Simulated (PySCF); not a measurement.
Gas-phase reaction: 4 Al(CH3)3 → 2 Al2H6 + 3 C4H8 (cyclic)

Method: PySCF energies plus ideal-gas RRHO corrections (1 bar). † marks an energy on the PBE0/def2-TZVP geometry and frequencies; other levels use their own. All species are closed-shell singlets. Al2H6: computed as isolated molecules; such fragments, hydroxides, amides, oligomers or adducts are transient or little studied in the gas.

PBE/def2-SVP gives ΔH°(298 K) = 458 kJ.

What do ωB97M-V/def2-TZVP†, BLYP/def2-TZVP†, M06-2X/def2-TZVP† give?

ωB97M-V/def2-TZVP†: 549 kJ; BLYP/def2-TZVP†: 581 kJ; M06-2X/def2-TZVP†: 604 kJ. For scale, ΔH°(298 K) is 458 kJ at this level, 549 kJ at ωB97M-V/def2-TZVP†, and runs from 403 to 604 kJ over the 18 levels computed († marks an energy on the PBE0/def2-TZVP geometry).
